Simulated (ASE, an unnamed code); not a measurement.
A thermal frame of composition BeF2, cell Be24F48, quenched from the melt within a few picoseconds [in the CHGNet run: no diffusion was seen (a glass or a viscous melt); mean temperature 579 K (target 550 K); density 1.85 g/cm³], from MD with the machine-learned potential CHGNet 0.3.0 in ASE at 550 K. Level of theory: PBE (plane waves, PAW; the unnamed code).

```yaml
plane_wave_cutoff: 420 eV
k-points: Γ only
Fermi-Dirac width: 0.047 eV
spin: not polarised; no spin-orbit coupling
```

A check of the k-sampling: on the last frame of the same run a denser mesh moved the PBE forces by 0.001 eV/Å rms, the static pressure by -0.01 GPa and the free energy by 0 meV/atom.

```xyz
72
Lattice="10.0370 0.0000 0.0000 0.0000 10.0370 0.0000 0.0000 0.0000 10.0370" Properties=species:S:1:pos:R:3:forces:R:3 pbc="T T T"
Be   -1.2201    7.6154    7.9046  -0.560  -1.020   1.945
Be    4.8334   -0.9714    9.6166  -0.294  -0.134   0.307
Be    0.6189    3.2525    3.0760   0.582   0.593  -0.467
Be    6.0207    5.5005    4.6292   0.422  -0.548  -0.300
Be    3.5219    4.4826    5.6431   0.454  -0.103  -0.406
Be    6.2484    7.7881    7.3479   0.078   0.124   0.478
Be   11.7126    5.7184    4.1877  -0.584  -0.809  -0.430
Be    0.4695   -0.8600    2.4348   0.563  -2.019   1.986
Be    1.9998    5.1708    1.2615  -0.771  -0.475   0.111
Be    1.0591    8.8763    7.4247   1.352   0.285  -0.202
Be    6.4835    8.2841    1.9636  -0.619  -2.456  -1.482
Be    7.1071    0.2916    0.3093   0.699   2.137   0.267
Be    0.8620    8.3914    4.5797   0.426   0.187  -0.708
Be    4.1142    2.7699    7.6209  -0.084  -2.392  -1.455
Be    7.7660    5.2069   -3.3317  -0.697  -1.349   1.242
Be    4.5700    4.2017   -0.2366  -0.041   1.886   3.011
Be    2.3224    0.6221   -1.0053  -0.030   0.524   0.266
Be    4.3917    0.9148    5.3010  -0.566   1.022   0.282
Be    6.6297    5.0449    1.9073   1.157   1.325  -0.298
Be    8.3960    2.8609    1.5901  -1.474  -0.189   0.879
Be   -0.1366    1.1074    0.5954   0.081  -0.395  -1.124
Be    2.8283    2.2544    4.2219   0.299  -2.563  -0.429
Be    0.7705    7.5707    0.0405   1.351  -0.930  -0.530
Be    5.7034    8.4533    4.5777  -0.183  -0.358   1.486
F     5.0750    1.9575    6.3103  -1.040   0.028   0.965
F     9.4926    7.4678    9.4776  -1.521   0.777  -1.165
F     2.6192    5.6583    5.5022  -0.762   0.986  -1.016
F    12.7709    1.3327    5.4697   0.160   0.065   0.234
F     4.9520    3.2703    8.8094   0.101  -0.576  -0.886
F     4.6780    9.4677    5.2709  -0.219  -0.505  -0.288
F     3.2474    1.4695    8.1184   0.996   1.727   0.048
F     1.7535    7.9684    8.5449  -1.183   0.508   0.266
F     3.2747    4.7957    0.3502   0.297  -0.463  -0.699
F     5.6117    4.6393   10.8598  -0.390  -0.162  -0.959
F     3.1506    3.6632    4.3528  -0.032   0.759   0.078
F     2.2148    5.8839    2.6281   0.483  -0.064   0.824
F     1.1914    0.4010    7.9550   0.011  -1.864  -0.161
F     7.1194    1.6482   11.3587   0.697   0.927   0.315
F    11.5080    1.2288   10.2577  -0.758  -0.503  -0.440
F     9.4602    8.7465    3.6170   0.830  -0.180   0.659
F     4.3593    1.4647    3.8830  -0.404   0.684  -0.775
F     6.6620    8.4429    5.8732  -0.122  -0.706   0.546
F    -0.4578    8.7179    7.1796  -0.047  -0.504  -0.224
F     6.1150    4.6818    3.2665  -0.168   0.246   0.072
F     9.2108    2.8621    2.9901  -0.950  -0.758  -0.522
F     1.1231    6.0968    0.3371   0.795  -0.903   0.353
F     7.9872    4.3507    1.5344  -0.651  -0.073  -0.139
F     7.3516    8.1488    8.4028   1.487  -0.004  -0.996
F     1.6749   -0.8996    3.4068   0.427   0.171   1.172
F     5.1976    8.1864   11.0073  -0.716   0.522  -0.819
F     8.9429    6.0435    7.4341  -0.456   1.218  -0.588
F     9.8824    0.2816    1.9162  -1.142   2.870  -1.736
F     4.9882   -1.8103    8.2520  -0.245   0.299   0.009
F     1.3562    3.7587    1.7090  -0.104   1.105  -0.329
F     3.2282    3.9018    7.0294   0.444  -0.743   0.618
F     5.2362    6.8518    4.4611   0.565   1.040  -0.101
F    -2.5292    3.7853   -2.6941   0.399   2.130  -1.167
F     8.4869    0.5112   -0.3088   1.703  -0.077  -0.477
F     7.0595    6.7379    1.9195  -0.789  -0.394   0.360
F     5.0132    4.5800    5.3777   0.701   0.535   0.847
F     1.5840    2.0813    3.3099   0.397  -0.590   0.671
F     5.7746    0.3095    9.5732   0.119  -0.534   0.012
F     7.5735    5.4972    5.0931  -0.827   0.002   1.129
F     6.2173    8.9574    3.2425  -0.361   0.142   1.420
F    10.6987    4.3809    4.1170   0.880   0.955   0.350
F     6.4033    6.2661    7.3222  -0.130  -0.573  -0.846
F    -0.6311    2.5300    0.5679   0.632   0.186  -0.554
F     0.7300    6.8797    4.3674  -0.057  -0.122   0.288
F     1.7802    8.4768    5.9335  -1.672   0.855   0.447
F     3.3728   -0.3135   -0.2911   0.156  -0.620  -0.086
F     7.3357    9.1370    1.1550   1.285  -0.102   0.010
F     1.0911   -1.7415    1.3443  -0.376  -0.066  -1.148
```

| Property | Value |
|---|---|
| free energy on this k-sampling (the code's own zero, frozen cores included) | -41116.6 eV |
| static pressure (no kinetic part) | -0.12 GPa |
| rms force component | 0.876 eV/Å |
| largest force | 3.55 eV/Å on atom 16 |
| Kohn-Sham gap at the supercell's Γ point | 5.30 eV |

Static stress tensor (GPa, compression positive):
```
 0.04   0.02   0.48
 0.02   0.52  -0.19
 0.48  -0.19  -0.92
```
